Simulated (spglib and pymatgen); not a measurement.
Space group Pnma (No. 62); a = 8.8878 Å, b = 7.1194 Å, c = 12.6646 Å, α = β = γ = 90.00°

```csv
atom,site,symmetry,x,y,z
K,4c,.m.,0.1154,0.2500,0.0642
K,4c,.m.,0.0185,0.7500,0.3192
Zn,4c,.m.,0.2159,0.2500,0.4267
Cl,8d,1,0.1793,0.0040,0.8490
Cl,4c,.m.,0.1882,0.7500,0.0939
Cl,4c,.m.,0.4646,0.2500,0.0768
```

Question: Which lines does a powder of this crystal give with neutron radiation (λ = 1.5401 Å)?

Answer: Simulated powder pattern, neutron, λ = 1.5401 Å (kinematic, ideal powder, no thermal factors, coherent scattering alone; the 30 strongest lines at most, above 1 %, up to 2θ = 90°):

```tsv
2θ (°)	I/Imax (%)	hkl
17.17	25	(102)
17.41	33	(111)
21.25	20	(112)
27.87	22	(121)
28.15	41	(004)
28.74	37	(022)
29.92	25	(104)
30.48	100	(122)
30.96	56	(301)
31.79	23	(213)
32.51	28	(114)
32.97	47	(221)
33.48	38	(311)
37.03	31	(303)
48.79	46	(421)
49.69	20	(331)
50.19	57	(026)
51.27	48	(040)
53.16	46	(423)
54.91	27	(405)
59.51	22	(044)
61.11	35	(341)
61.12	25	(514)
64.91	24	(343)
65.86	40	(327)
72.80	21	(534)
78.43	34	(445)+(2 0 10)
81.88	34	(722)
82.10	23	(148)+(419)
83.51	20	(162)
```

Coordinates from mp-653454 of the Materials Project (computed, not measured). Analysis: spglib and pymatgen, 0.01 Å.
